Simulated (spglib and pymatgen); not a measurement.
**Nd5P12Ru19: one structure**

A powder of Nd$_{5}$P$_{12}$Ru$_{19}$ is hexagonal.

Simulated powder pattern, Cu Kα, λ = 1.54184 Å (kinematic, ideal powder, no thermal factors, no anomalous dispersion; the 18 strongest lines at most, above 1 %, up to 2θ = 90°):

```json
[
 {"2θ (°)": "28.27", "I/Imax (%)": "16"},
 {"2θ (°)": "31.06", "I/Imax (%)": "6.7"},
 {"2θ (°)": "36.20", "I/Imax (%)": "100"},
 {"2θ (°)": "37.15", "I/Imax (%)": "25"},
 {"2θ (°)": "37.70", "I/Imax (%)": "12"},
 {"2θ (°)": "41.28", "I/Imax (%)": "6.3"},
 {"2θ (°)": "44.15", "I/Imax (%)": "5.4"},
 {"2θ (°)": "45.18", "I/Imax (%)": "24"},
 {"2θ (°)": "46.22", "I/Imax (%)": "8.9"},
 {"2θ (°)": "47.33", "I/Imax (%)": "8.1"},
 {"2θ (°)": "50.05", "I/Imax (%)": "14"},
 {"2θ (°)": "54.15", "I/Imax (%)": "5.3"},
 {"2θ (°)": "60.25", "I/Imax (%)": "5.7"},
 {"2θ (°)": "66.62", "I/Imax (%)": "5.7"},
 {"2θ (°)": "68.92", "I/Imax (%)": "7.7"},
 {"2θ (°)": "69.69", "I/Imax (%)": "9.9"},
 {"2θ (°)": "74.92", "I/Imax (%)": "6.7"},
 {"2θ (°)": "77.48", "I/Imax (%)": "10"}
]
```

Q: What lattice and cell parameters give these lines?

A: Centring P, a = b = 12.6269 Å, c = 4.0142 Å, α = β = 90.00°, γ = 120.00°. Lines: 28.27° (2 2 -4 0), 31.06° (2 1 -3 1), 36.20° (2 2 -4 1), 37.15° (3 1 -4 1), 37.70° (4 1 -5 0), 41.28° (5 0 -5 0), 44.15° (4 1 -5 1), 45.18° (0002), 46.22° (5 1 -6 0), 47.33° (5 0 -5 1), 50.05° (6 0 -6 0), 54.15° (2 2 -4 2), 60.25° (4 1 -5 2), 66.62° (5 1 -6 2), 68.92° (7 1 -8 1), 69.69° (6 0 -6 2), 74.92° (7 2 -9 1), 77.48° (2 2 -4 3). The structure behind the pattern has space group P-62m (No. 189); the lines alone need not fix it.

Coordinates from mp-1202750 of the Materials Project (computed, not measured). Analysis: spglib and pymatgen, 0.01 Å.
